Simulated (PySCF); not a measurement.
Gas-phase reaction: WOCl₄ + 3 N + 2 ClO ⇌ WCl₆ + 3 NO

Method: PySCF energies (xtb for GFN2) plus ideal-gas RRHO corrections (1 bar). † marks an energy on the PBE0/def2-TZVP geometry and frequencies; other levels use their own. Open shells (unrestricted): N (multiplicity 4), ClO (multiplicity 2, electronic degeneracy 4), NO (multiplicity 2, electronic degeneracy 4); the rest are closed-shell singlets. GFN2 has no spin-polarisation term. Spin-orbit splitting is ignored; it lowers the true energy and changes the entropy of ClO, NO. B3LYP is the form with VWN-RPA correlation. W: scalar-relativistic def2 core potential, no spin-orbit coupling. The harmonic model lacks anharmonicity and excited electronic states, which grow with temperature; levels with a mode under 35 cm⁻¹ are left out. Soft modes under 120 cm⁻¹ make the harmonic entropy rough for WOCl₄, WCl₆.

ΔH° and ΔS° at 298 K: B3LYP/def2-TZVP† -1245 kJ, -250 J/K; BLYP/def2-TZVP† -1304 kJ, -250 J/K; GFN2-xTB -2148 kJ, -243 J/K; M06-2X/def2-TZVP† -1223 kJ, -250 J/K; PBE/def2-SVP -1454 kJ, -252 J/K; PBE0/def2-QZVP† -1241 kJ, -250 J/K.

Task: With the heat capacities included, give log10 K (1 bar) at 600, 1000, 1200, 1800, 2000 K from B3LYP/def2-TZVP†, BLYP/def2-TZVP†, GFN2-xTB, M06-2X/def2-TZVP†, PBE/def2-SVP, PBE0/def2-QZVP†.

Result: 
```
T (K)  B3LYP/def2-TZVP†  BLYP/def2-TZVP†  GFN2-xTB  M06-2X/def2-TZVP†  PBE/def2-SVP  PBE0/def2-QZVP†
-----  ----------------  ---------------  --------  -----------------  ------------  ---------------
600                95.2            100.3     174.3               93.3         113.3             94.9
1000               51.7             54.7      99.3               50.5          62.5             51.5
1200               40.8             43.3      80.5               39.8          49.7             40.6
1800               22.5             24.2      49.1               21.9          28.5             22.4
2000               18.9             20.4      42.9               18.3          24.2             18.8
```
